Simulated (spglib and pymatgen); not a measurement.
**WO3 in Pbcn**

Space group Pbcn (No. 60); a = 7.3661 Å, b = 7.7473 Å, c = 7.5758 Å, α = β = γ = 90.00°

```
atom  site  symmetry       x       y       z
----  ----  --------  ------  ------  ------
W       8d         1  0.2519  0.2796  0.4739
O       8d         1  0.2884  0.2574  0.2405
O       8d         1  0.0005  0.2199  0.0374
O       8d         1  0.7176  0.0057  0.0113
```

All O atoms are moved by 0.15 Å along [110], the rest is kept.

Problem. Which space group has the crystal after this change?

Solution. Monoclinic, point group m (order 2, from 8), Pearson symbol mP32. (No energy is implied.) Sites in one of the equivalent settings:

Space group Pc (No. 7); a = 7.366 Å, b = 7.576 Å, c = 10.690 Å, α = γ = 90.00°, β = 133.56°

```json
[
 {"atom": "W", "site": "2a", "symmetry": "1", "x": "0.0277", "y": "0.2239", "z": "0.2796"},
 {"atom": "W", "site": "2a", "symmetry": "1", "x": "0.9723", "y": "0.7239", "z": "0.2204"},
 {"atom": "W", "site": "2a", "symmetry": "1", "x": "0.4684", "y": "0.2761", "z": "0.2204"},
 {"atom": "W", "site": "2a", "symmetry": "1", "x": "0.5316", "y": "0.2239", "z": "0.7796"},
 {"atom": "O", "site": "2a", "symmetry": "1", "x": "0.0309", "y": "0.4905", "z": "0.2566"},
 {"atom": "O", "site": "2a", "symmetry": "1", "x": "0.9691", "y": "0.0095", "z": "0.7715"},
 {"atom": "O", "site": "2a", "symmetry": "1", "x": "0.5458", "y": "0.0095", "z": "0.2715"},
 {"atom": "O", "site": "2a", "symmetry": "1", "x": "0.4542", "y": "0.5095", "z": "0.2566"},
 {"atom": "O", "site": "2a", "symmetry": "1", "x": "0.2203", "y": "0.2126", "z": "0.2339"},
 {"atom": "O", "site": "2a", "symmetry": "1", "x": "0.7797", "y": "0.7126", "z": "0.2942"},
 {"atom": "O", "site": "2a", "symmetry": "1", "x": "0.7806", "y": "0.2874", "z": "0.2942"},
 {"atom": "O", "site": "2a", "symmetry": "1", "x": "0.2194", "y": "0.2126", "z": "0.7339"},
 {"atom": "O", "site": "2a", "symmetry": "1", "x": "0.2881", "y": "0.2387", "z": "0.5197"},
 {"atom": "O", "site": "2a", "symmetry": "1", "x": "0.7119", "y": "0.7387", "z": "0.0083"},
 {"atom": "O", "site": "2a", "symmetry": "1", "x": "0.2767", "y": "0.2613", "z": "0.0083"},
 {"atom": "O", "site": "2a", "symmetry": "1", "x": "0.7233", "y": "0.2387", "z": "0.0197"}
]
```

The structure is the DFT-relaxed one (GGA, GGA+U or r2SCAN) of Materials Project entry mp-1172828. Worked out with spglib and pymatgen to 0.01 Å.
